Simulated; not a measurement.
Job for the program: R-CCSD(T)/cc-pVDZ on C3H6O2 (SMILES CCC(=O)O).

Input for the program:
```yaml
crystal:
  periodic: [false, false, false]
  atoms:
    - {symbol: C, position_ang: [-1.22169503, -0.48336015, 0.37578436]}
    - {symbol: C, position_ang: [-0.35897742, 0.57934055, -0.31662267]}
    - {symbol: C, position_ang: [1.10270780, 0.39199476, -0.00730532]}
    - {symbol: O, position_ang: [1.75587824, 1.06231870, 0.74907008]}
    - {symbol: O, position_ang: [1.62677413, -0.66822084, -0.67151456]}
    - {symbol: H, position_ang: [-1.09439444, -0.44152783, 1.45839027]}
    - {symbol: H, position_ang: [-2.27540421, -0.31463995, 0.15261536]}
    - {symbol: H, position_ang: [-0.95604405, -1.48429856, 0.03635766]}
    - {symbol: H, position_ang: [-0.49860046, 0.52240345, -1.39777358]}
    - {symbol: H, position_ang: [-0.63484366, 1.57736827, 0.01918734]}
    - {symbol: H, position_ang: [2.55459910, -0.74137840, -0.39818895]}
basis:
  gaussian:
    orbitals: cc-pVDZ
magnetization: {spin_polarized: false}
correlation: {method: ccsd_t, electrons: outside_noble_gas}
scf: {lower_state_search: off}
```

The log:

```
WARN dft: RAYON_NUM_THREADS=1 ignored (pool sized by the plan → 1); use --threads N
Functional definition: HF
these checks for a lower state are left out or cut short: stability, starts, cluster_reference, orbital_swaps, neighbouring_geometries, increment
integrals: 0.12 GiB planned
907 factors; integrals over basis functions are off by at most 1.2e-3 eV
mean field: 0.25 GiB planned
mean field evaluation 1: about -7257.7177 eV, gradient 4.3e1 eV
mean field evaluation 2: about -7257.8924 eV, gradient 4.3e1 eV
mean field evaluation 4: about -7261.8071 eV, gradient 4.6e0 eV
mean field evaluation 8: about -7261.8833 eV, gradient 4.5e-1 eV
mean field evaluation 16: about -7261.8849 eV, gradient 7.4e-7 eV
mean field -7261.88492729 eV, -266.8693487955 hartree, gradient 7.4e-7 eV, S^2 0.000000; 0 other end points of the search recorded, 0 dependent functions left out
5 core orbitals not correlated
reference -7261.88492729 eV, -266.8693487955 hartree; 15, 15 occupied and 80, 80 virtual orbitals, 907 factors
second order -21.27104949 eV of doubles, -0.00000000 eV of singles
coupled cluster: 0.42 GiB planned
cycle   1  -21.61421603 eV  change   -3.4e-1 eV  update   1.1e-1
cycle   2  -22.17030210 eV  change   -5.6e-1 eV  update   3.3e-2
cycle   3  -22.32696179 eV  change   -1.6e-1 eV  update   1.8e-2
cycle   4  -22.31886651 eV  change    8.1e-3 eV  update   4.2e-3
cycle   5  -22.31838209 eV  change    4.8e-4 eV  update   1.6e-3
cycle   6  -22.31854745 eV  change   -1.7e-4 eV  update   4.8e-4
cycle   7  -22.31814831 eV  change    4.0e-4 eV  update   1.8e-4
cycle   8  -22.31810363 eV  change    4.5e-5 eV  update   6.1e-5
cycle   9  -22.31812941 eV  change   -2.6e-5 eV  update   2.2e-5
perturbative correction -0.67185930 eV, -0.0246903738 hartree
Total energy: -7284.87491600 eV, -267.7142152973 hartree
Checks for a lower state left out: stability, starts, cluster_reference, orbital_swaps, neighbouring_geometries, increment
```

The run converged.

Cost: roughly 14 core-seconds.
